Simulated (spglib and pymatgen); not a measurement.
Film: Ge3Mo5, I4/mcm (No. 140), a = b = 9.8485 Å, c = 4.9637 Å, α = β = γ = 90.00°.

Substrate: SrTiO3, Pm-3m (No. 221), a = b = c = 3.9127 Å, α = β = γ = 90.00°; face (110).

Q: How well do low-index faces of Ge3Mo5 match SrTiO3 (110)? Give a small common cell within about 3 % in length and 1 % in angle.

A: This is not unique; one that fits is lattice matching after Zur and McGill, cells up to 250 Å², about 3 % in length and 1 % in angle, strain as put on the film; geometry alone, chemistry at the interface ignored.

```csv
film face,film meshes,substrate meshes,area (Å²),side 1 (Å),side 2 (Å),angle (°),strain 1 (%),strain 2 (%)
(001),none,–,–,–,–,–,–,–
(100),4,9,194.9,9.58,20.33,90.0,-2.7,+2.4
(110),none,–,–,–,–,–,–,–
(101),4,10,216.5,11.07,19.56,90.0,+0.3,-0.7
```

SrTiO3: Coordinates from mp-5229 of the Materials Project (computed, not measured).

Structure: Materials Project mp-17094, relaxed with DFT. Analysis: spglib and pymatgen, 0.01 Å.
